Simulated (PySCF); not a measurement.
Gas-phase reaction: HBr + O ⇌ HOBr

Method: PySCF energies (xtb for GFN2) plus ideal-gas RRHO corrections (1 bar). † marks an energy on the PBE0/def2-TZVP geometry and frequencies; other levels use their own. MP2 freezes the core. 6-31G* has spherical d functions here. Open shells (unrestricted): O (multiplicity 3, electronic degeneracy 9); the rest are closed-shell singlets. GFN2 has no spin-polarisation term. Spin-orbit splitting is ignored; it lowers the true energy and changes the entropy of O. B3LYP is the form with VWN-RPA correlation. Br: all electrons, no relativistic terms. MP2 isn't extrapolated to the basis-set limit; its ΔH°(298 K) is -227.5 kJ in def2-SVP and -280.1 kJ in def2-TZVPP. The harmonic model lacks anharmonicity and excited electronic states, which grow with temperature; levels with a mode under 35 cm⁻¹ are left out.

```
level               ΔE electronic, kJ  ΔH°(298 K), kJ  ΔS°(298 K), J/K  ΔG°(600 K), kJ
------------------  -----------------  --------------  ---------------  --------------
B3LYP/6-31G*                     -262            -249             -112            -181
BLYP/def2-TZVP†                  -304            -291             -113            -222
GFN2-xTB                         -669            -656             -112            -588
M06-2X/def2-TZVP†                -285            -272             -113            -203
MP2/def2-SVP†                    -241            -227             -113            -158
PBE0/def2-TZVP                   -278            -264             -113            -195
r2SCAN/def2-TZVP†                -284            -271             -113            -202
ωB97M-V/def2-TZVP†               -285            -271             -113            -202
```
ΔH° is lowest at GFN2-xTB and highest at MP2/def2-SVP†. No reference value is set beside these.
